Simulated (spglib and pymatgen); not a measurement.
## Cs2PrAgF6 structure problem

```cif
data_Ag4Cs8F24Pr4
_chemical_formula_sum 'Cs8 Pr4 Ag4 F24'
_space_group_name_H-M_alt 'Fm-3m'
_space_group_IT_number 225
_space_group_name_Hall '-F 4 2 3'
_cell_length_a 9.60968
_cell_length_b 9.60968
_cell_length_c 9.60968
_cell_angle_alpha 90.000
_cell_angle_beta 90.000
_cell_angle_gamma 90.000
loop_
_atom_site_label
_atom_site_type_symbol
_atom_site_symmetry_multiplicity
_atom_site_Wyckoff_symbol
_atom_site_fract_x
_atom_site_fract_y
_atom_site_fract_z
_atom_site_occupancy
Cs1 Cs 8 c 0.25000 0.25000 0.25000 1
Pr1 Pr 4 b 0.50000 0.50000 0.50000 1
Ag1 Ag 4 a 0.00000 0.00000 0.00000 1
F1 F 24 e 0.00000 0.00000 0.26019 1
```

Question: With the formal charges Cs +1, Pr +3, Ag +1, F -1, give the electrostatic site potentials and the Ewald energy per formula unit.

Answer: Ewald energy -81.75 eV per Cs2PrAgF6 (-7888 kJ/mol). Potentials: Cs (8c) -8.06 V, Pr (4b) -24.99 V, Ag (4a) -12.24 V, F (24e) 10.03 V (zero of potential: the cell average). This is the point-charge term alone, without repulsion, polarisation or covalency.

Structure: Materials Project mp-1113230, relaxed with DFT. Analysis: spglib and pymatgen, 0.01 Å.
